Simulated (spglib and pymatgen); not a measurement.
Ce2Al2PdPt in Pmc2₁

Space group Pmc2₁ (No. 26); a = 4.448 Å, b = 7.879 Å, c = 7.213 Å, α = 90.00°, β = 90.00°, γ = 90.00°

```tsv
atom	site	symmetry	x	y	z
Ce	2b	m..	0.5000	0.4312	0.4684
Ce	2a	m..	0.0000	0.0713	0.5283
Al	2b	m..	0.5000	0.1802	0.8522
Al	2a	m..	0.0000	0.3152	0.1493
Pd	2a	m..	0.0000	0.6385	0.2831
Pt	2b	m..	0.5000	0.1385	0.2187
```

Problem. Decompose the zone-centre vibrations into irreducible representations and say which are IR or Raman active.

Solution. Point group mm2, 12 atoms in the primitive cell, 36 modes. Γ = 12A1 + 6A2 + 6B1 + 12B2. Acoustic: A1 + B1 + B2. IR active: 11A1 + 5B1 + 11B2. Raman active: 11A1 + 6A2 + 5B1 + 11B2. Silent: none. (Labels as in phonopy's character tables, standard setting.)

Structure: Materials Project mp-1226826, relaxed with DFT. By spglib and pymatgen, symprec 0.01 Å.
